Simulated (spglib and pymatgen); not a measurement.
# Zr3AlN in Cmcm

Space group Cmcm (No. 63); a = 3.3686 Å, b = 11.5518 Å, c = 8.9938 Å, α = 90.00°, β = 90.00°, γ = 90.00°

| atom | site | symmetry | x | y | z |
|---|---|---|---|---|---|
| Zr | 4c | m2m | 0.0000 | 0.0446 | 0.7500 |
| Zr | 8f | m.. | 0.0000 | 0.6268 | 0.0425 |
| Al | 4c | m2m | 0.0000 | 0.2530 | 0.2500 |
| N | 4a | 2/m.. | 0.0000 | 0.0000 | 0.0000 |

### Question
Decompose the zone-centre vibrations into irreducible representations and say which are IR or Raman active.

### Answer
Point group mmm, 10 atoms in the primitive cell, 30 modes. Γ = 4Ag + 3B1g + B2g + 4B3g + 2Au + 6B1u + 6B2u + 4B3u. Acoustic: B1u + B2u + B3u. IR active: 5B1u + 5B2u + 3B3u. Raman active: 4Ag + 3B1g + B2g + 4B3g. Silent: 2Au. (Labels as in phonopy's character tables, standard setting.)

The structure is the DFT-relaxed one (GGA, GGA+U or r2SCAN) of Materials Project entry mp-27898. Worked out with spglib and pymatgen to 0.01 Å.
